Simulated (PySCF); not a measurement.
Gas-phase reaction: SiF₄.NH₃ + 2 SiF₂ = N + 3 SiH + 4 F₂

Method: PySCF energies plus ideal-gas RRHO corrections (1 bar). † marks an energy on the PBE0/def2-TZVP geometry and frequencies; other levels use their own. MP2 freezes the core. 6-31G* has spherical d functions here. Open shells (unrestricted): N (multiplicity 4), SiH (multiplicity 2, electronic degeneracy 4); the rest are closed-shell singlets. Spin-orbit splitting is ignored; it lowers the true energy and changes the entropy of SiH. B3LYP is the form with VWN-RPA correlation. Adducts (SiF₄.NH₃) have no counterpoise correction, and HF, PBE, BLYP, B3LYP and PBE0 lack dispersion. SiF₄.NH₃: computed as isolated molecules; such fragments, hydroxides, amides, oligomers or adducts are transient or little studied in the gas. MP2 isn't extrapolated to the basis-set limit; its ΔH°(298 K) is 4398.2 kJ in def2-SVP and 4646.1 kJ in def2-TZVPP. The harmonic model lacks anharmonicity and excited electronic states, which grow with temperature; levels with a mode under 35 cm⁻¹ are left out. Internal rotation in SiF₄.NH₃ is treated as a harmonic vibration of one conformer, which makes the entropy rough.

ΔH° and ΔS° at 298 K: B3LYP/def2-TZVP† 4404 kJ, 702 J/K; HF/6-31G* 4106 kJ, 705 J/K; MP2/def2-TZVPP† 4646 kJ, 702 J/K; PBE/def2-SVP 4227 kJ, 696 J/K.

### Question
With the heat capacities included, give log10 K (1 bar) at 500, 800, 1000, 1200, 2000 K from B3LYP/def2-TZVP†, HF/6-31G*, MP2/def2-TZVPP†, PBE/def2-SVP.

### Answer
```
T (K)  B3LYP/def2-TZVP†  HF/6-31G*  MP2/def2-TZVPP†  PBE/def2-SVP
-----  ----------------  ---------  ---------------  ------------
500              -423.3     -392.0           -448.6        -405.1
800              -250.7     -231.1           -266.5        -239.5
1000             -193.3     -177.4           -205.9        -184.3
1200             -155.0     -141.7           -165.5        -147.6
2000              -78.6      -70.5            -84.9         -74.3
```
